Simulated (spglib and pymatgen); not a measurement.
Simulated powder pattern, Cu Kα, λ = 1.54184 Å (kinematic, ideal powder, no thermal factors, no anomalous dispersion; the 14 strongest lines at most, above 1 %, up to 2θ = 90°):

```tsv
2θ (°)	I/Imax (%)
32.19	38
34.25	39
34.28	100
34.34	75
34.36	48
35.19	91
39.98	32
40.04	49
40.14	64
40.18	25
58.50	21
58.77	18
58.81	19
67.34	26
```

Task: Which structure gives this pattern?
A. Zr3(Sn2Sb)2, C2 (No. 5), a = 5.5627 Å, b = 9.6328 Å, c = 7.6505 Å, α = γ = 90.00°, β = 90.29°
B. EuSn3Sb4, Pnma (No. 62), a = 10.0576 Å, b = 4.4642 Å, c = 22.9443 Å, α = β = γ = 90.00°
C. K3SnSb3, Cm (No. 8), a = 17.8745 Å, b = 4.4172 Å, c = 7.0431 Å, α = γ = 90.00°, β = 95.74°
D. Zr4Si3Sb5, P-4m2 (No. 115), a = b = 3.8497 Å, c = 17.4356 Å, α = β = γ = 90.00°

Result: A, Zr3(Sn2Sb)2, C2 (No. 5), a = 5.5627 Å, b = 9.6328 Å, c = 7.6505 Å, α = γ = 90.00°, β = 90.29°

Other candidates: EuSn3Sb4, DFT-relaxed, Materials Project mp-1195875; Zr4Si3Sb5, DFT-relaxed, Materials Project mp-1215356; K3SnSb3, DFT-relaxed, Materials Project mp-1223733.

Coordinates from mp-1215570 of the Materials Project (computed, not measured). (spglib and pymatgen; tolerance 0.01 Å.)
